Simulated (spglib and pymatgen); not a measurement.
Space group Immm (No. 71); a = 5.349 Å, b = 6.812 Å, c = 11.531 Å, α = β = γ = 90.00°

```tsv
atom	site	symmetry	x	y	z
Rb	4i	mm2	0.0000	0.0000	0.3261
Fe	4e	2mm	0.2502	0.0000	0.0000
S	4j	mm2	0.5000	0.0000	0.1530
S	4g	m2m	0.0000	0.2555	0.0000
```

Q: Compute the powder pattern for Co Kα radiation (λ = 1.79026 Å).

A: Simulated powder pattern, Co Kα, λ = 1.79026 Å (kinematic, ideal powder, no thermal factors, no anomalous dispersion; the 30 strongest lines at most, above 1 %, up to 2θ = 90°):

| 2θ (°) | d (Å) | I/Imax (%) | hkl |
|---|---|---|---|
| 17.56 | 5.865 | 33 | (011) |
| 17.86 | 5.765 | 12 | (002) |
| 21.26 | 4.853 | 7.8 | (101) |
| 24.57 | 4.207 | 23 | (110) |
| 30.47 | 3.406 | 58 | (020) |
| 30.54 | 3.399 | 17 | (112) |
| 31.02 | 3.347 | 64 | (013) |
| 33.33 | 3.121 | 100 | (103) |
| 37.46 | 2.788 | 53 | (121) |
| 39.11 | 2.675 | 12 | (200) |
| 43.16 | 2.434 | 28 | (211) |
| 43.30 | 2.426 | 16 | (202) |
| 45.78 | 2.301 | 26 | (123) |
| 53.87 | 1.976 | 50 | (222) |
| 54.33 | 1.961 | 6.9 | (204) |
| 54.50 | 1.955 | 15 | (033) |
| 55.52 | 1.922 | 20 | (006) |
| 59.70 | 1.798 | 14 | (125) |
| 63.06 | 1.712 | 8.0 | (231) |
| 63.42 | 1.703 | 14 | (040) |
| 63.58 | 1.699 | 27 | (224) |
| 63.89 | 1.692 | 17 | (215) |
| 64.66 | 1.674 | 12 | (026) |
| 67.20 | 1.618 | 12 | (303) |
| 69.77 | 1.565 | 8.0 | (321) |
| 73.56 | 1.495 | 19 | (143) |
| 75.56 | 1.461 | 5.9 | (323) |
| 80.57 | 1.384 | 8.3 | (235) |
| 84.03 | 1.337 | 6.6 | (400) |
| 89.22 | 1.275 | 11 | (046) |

Coordinates from mp-1078517 of the Materials Project (computed, not measured). By spglib and pymatgen, symprec 0.01 Å.
